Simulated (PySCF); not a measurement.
Gas-phase reaction: 4 CH3SiCl3 + 2 C2H2 (acetylene) → 4 H2CSiH2 + 3 CCl4 + C

Energies from PySCF, thermal terms from the rigid-rotor harmonic-oscillator model, ideal gas at 1 bar. † marks an energy on the PBE0/def2-TZVP geometry and frequencies; other levels use their own. CCSD(T) freezes the core. 6-31G* has spherical d functions here. Open shells (unrestricted): C (multiplicity 3); the rest are closed-shell singlets. Spin-orbit splitting is ignored; it lowers the true energy and changes the entropy of C. H2CSiH2: computed as isolated molecules; such fragments, hydroxides, amides, oligomers or adducts are transient or little studied in the gas. CCSD(T) isn't extrapolated to the basis-set limit.

CCSD(T)/def2-SVP† gives ΔH°(298 K) = 2890 kJ.

Q: What do BLYP/def2-TZVP†, HF/6-31G*, PBE0/def2-TZVP give?

A: BLYP/def2-TZVP†: 2839 kJ; HF/6-31G*: 2984 kJ; PBE0/def2-TZVP: 2990 kJ. For scale, ΔH°(298 K) is 2890 kJ at this level, 3039 kJ at ωB97M-V/def2-TZVP†, and runs from 2525 to 3084 kJ over the 19 levels computed.
